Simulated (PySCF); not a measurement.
Gas-phase reaction: 2 GeF2 + 6 H → 2 GeH3F + F2

Computed with PySCF (xtb for GFN2) and rigid-rotor harmonic-oscillator thermochemistry at 1 bar. † marks an energy on the PBE0/def2-TZVP geometry and frequencies; other levels use their own. CCSD(T) freezes the core. Open shells (unrestricted): H (multiplicity 2); the rest are closed-shell singlets. GFN2 has no spin-polarisation term. Ge: all electrons, no relativistic terms. CCSD(T) isn't extrapolated to the basis-set limit.

GFN2-xTB gives ΔH°(298 K) = -770 kJ.

Task: What do BLYP/def2-TZVP†, r2SCAN/def2-TZVP†, CCSD(T)/def2-TZVPP† give?

Result: BLYP/def2-TZVP†: -661 kJ; r2SCAN/def2-TZVP†: -709 kJ; CCSD(T)/def2-TZVPP†: -740 kJ. For scale, ΔH°(298 K) is -770 kJ at this level, -694 kJ at ωB97M-V/def2-TZVP†, and runs from -818 to -401 kJ over the 20 levels computed († marks an energy on the PBE0/def2-TZVP geometry).
